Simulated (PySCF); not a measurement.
C3H10N2Si, SMILES C(/N=C/CN)[SiH3].

Geometry: B3LYP-D3(BJ)/def2-SVP. The structure was generated by enumeration; whether it is a known compound was not checked. Other conformers were not sampled.

Method: PBE/def2-TZVP (PySCF).

```json
{
  "total_energy": "-518.94322 hartree",
  "highest_occupied_level": "-5.68 eV",
  "lowest_empty_level": "-1.39 eV",
  "orbital_gap": "4.29 eV",
  "dipole_moment": "1.21 D",
  "quadrupole, principal values (traceless, Buckingham form, about the centre of nuclear charge)": "-9.42, 0.41, 9.01 D·Å",
  "mean_static_polarisability": "87.7 bohr³ (12.99 Å³)",
  "polarisability_principal_values": "69.9, 74.6, 118.6 bohr³"
}
```
